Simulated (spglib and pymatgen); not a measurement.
# LiCoF4 structure problem

```
CELL_PARAMETERS angstrom
      5.53173     0.00000     0.00000
      0.00000     4.74462     0.00000
     -2.32036     0.00000     5.12113
ATOMIC_POSITIONS crystal
  Li 0.50000 0.50000 0.00000
  Li 0.50000 0.00000 0.50000
  Co 0.00000 0.00000 0.00000
  Co 0.00000 0.50000 0.50000
  F  0.14653 0.20480 0.34250
  F  0.85347 0.79520 0.65750
  F  0.85347 0.70480 0.15750
  F  0.14653 0.29520 0.84250
  F  0.67887 0.18251 0.87278
  F  0.32113 0.81749 0.12722
  F  0.32113 0.68251 0.62722
  F  0.67887 0.31749 0.37278
```

Problem. Write the same structure as an XYZ file.

Solution. 
```xyz
12
Lattice="5.5317 0.0000 0.0000 0.0000 4.7446 0.0000 -2.3204 0.0000 5.1211" Properties=species:S:1:pos:R:3 pbc="T T T"
Li     2.7659     2.3723     0.0000
Li     1.6057     0.0000     2.5606
Co     0.0000     0.0000     0.0000
Co    -1.1602     2.3723     2.5606
F      0.0158     0.9717     1.7540
F      3.1955     3.7729     3.3671
F      4.3557     3.3440     0.8066
F     -1.1443     1.4006     4.3145
F      1.7302     0.8659     4.4696
F      1.4812     3.8787     0.6515
F      0.3210     3.2383     3.2121
F      2.8903     1.5064     1.9091
```

Coordinates from mp-554689 of the Materials Project (computed, not measured). Worked out with spglib and pymatgen to 0.01 Å.
